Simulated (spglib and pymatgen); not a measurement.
**SrGaSiH structure problem**

Input:

```
SrGaSiH
1.0
    4.20209     0.00000     0.00000
   -2.10105     3.63912     0.00000
    0.00000     0.00000     4.94782
Sr Ga Si H
1 1 1 1
Cartesian
  0.00000   0.00000   4.93228
  2.10105   1.21304   2.70982
  0.00000   2.42608   2.19703
  2.10105   1.21304   4.49420
```

Question: Reduce this cell to its standard setting and name the space group.

Answer: Trigonal, point group 3m, Pearson symbol hP4; the primitive cell holds 4 atoms. Sites, in one of the equivalent choices of origin:

Space group P3m1 (No. 156); a = b = 4.202 Å, c = 4.948 Å, α = β = 90.00°, γ = 120.00°

```tsv
atom	site	symmetry	x	y	z
Sr	1a	3m.	0.0000	0.0000	0.9969
Ga	1c	3m.	0.6667	0.3333	0.5477
Si	1b	3m.	0.3333	0.6667	0.4440
H	1c	3m.	0.6667	0.3333	0.9083
```

Structure: Materials Project mp-979137, relaxed with DFT. Analysis: spglib and pymatgen, 0.01 Å.
